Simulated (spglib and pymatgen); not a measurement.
Simulated powder pattern, Cu Kα1, λ = 1.54056 Å (kinematic, ideal powder, no thermal factors, no anomalous dispersion; the 14 strongest lines at most, above 1 %, up to 2θ = 90°):

| 2θ (°) | I/Imax (%) |
|---|---|
| 17.99 | 62 |
| 20.80 | 31 |
| 29.58 | 100 |
| 34.83 | 25 |
| 42.32 | 64 |
| 46.33 | 7.8 |
| 47.61 | 13 |
| 52.48 | 37 |
| 55.93 | 12 |
| 61.40 | 35 |
| 64.54 | 11 |
| 69.61 | 16 |
| 77.40 | 11 |
| 84.96 | 19 |

**Question.** Pick the candidate that matches the pattern.
(A) KRb2RuF6, Fm-3m (No. 225), a = b = c = 9.1153 Å, α = β = γ = 90.00°
(B) K2NaFeF6, Fm-3m (No. 225), a = b = c = 8.4574 Å, α = β = γ = 90.00°
(C) K2NaRuF6, Fm-3m (No. 225), a = b = c = 8.5351 Å, α = β = γ = 90.00°

**Answer.** C, K2NaRuF6, Fm-3m (No. 225), a = b = c = 8.5351 Å, α = β = γ = 90.00°

Other candidates: K2NaFeF6, DFT-relaxed, Materials Project mp-558674; KRb2RuF6, DFT-relaxed, Materials Project mp-1113753.

The structure is the DFT-relaxed one (GGA, GGA+U or r2SCAN) of Materials Project entry mp-1111874. By spglib and pymatgen, symprec 0.01 Å.
